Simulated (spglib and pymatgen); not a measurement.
Simulated powder pattern, Cu Kα, λ = 1.54184 Å (kinematic, ideal powder, no thermal factors, no anomalous dispersion; the 14 strongest lines at most, above 1 %, up to 2θ = 90°):

| 2θ (°) | I/Imax (%) |
|---|---|
| 18.18 | 29 |
| 24.02 | 100 |
| 32.47 | 68 |
| 34.23 | 21 |
| 39.02 | 14 |
| 46.35 | 13 |
| 47.90 | 57 |
| 49.19 | 15 |
| 55.46 | 13 |
| 60.18 | 17 |
| 62.53 | 11 |
| 71.09 | 13 |
| 81.33 | 11 |
| 83.40 | 11 |

**Question.** Which structure gives this pattern?
A. SrVO3, Pm-3m (No. 221), a = b = c = 3.9009 Å, α = β = γ = 90.00°
B. KPrO2, R-3m, hexagonal axes (No. 166), a = b = 3.6593 Å, c = 18.7076 Å, α = β = 90.00°, γ = 120.00°
C. Pr2TeO2, I4/mmm (No. 139), a = b = 4.0931 Å, c = 13.0367 Å, α = β = γ = 90.00°
D. PrVO4, I4₁/amd, origin choice 1 (No. 141), a = b = 7.4092 Å, c = 6.4861 Å, α = β = γ = 90.00°

**Answer.** D, PrVO4, I4₁/amd, origin choice 1 (No. 141), a = b = 7.4092 Å, c = 6.4861 Å, α = β = γ = 90.00°

Other candidates: KPrO2, DFT-relaxed, Materials Project mp-4519; SrVO3, DFT-relaxed, Materials Project mp-18717; Pr2TeO2, DFT-relaxed, Materials Project mp-16032.

The structure is the DFT-relaxed one (GGA, GGA+U or r2SCAN) of Materials Project entry mp-19169. Worked out with spglib and pymatgen to 0.01 Å.
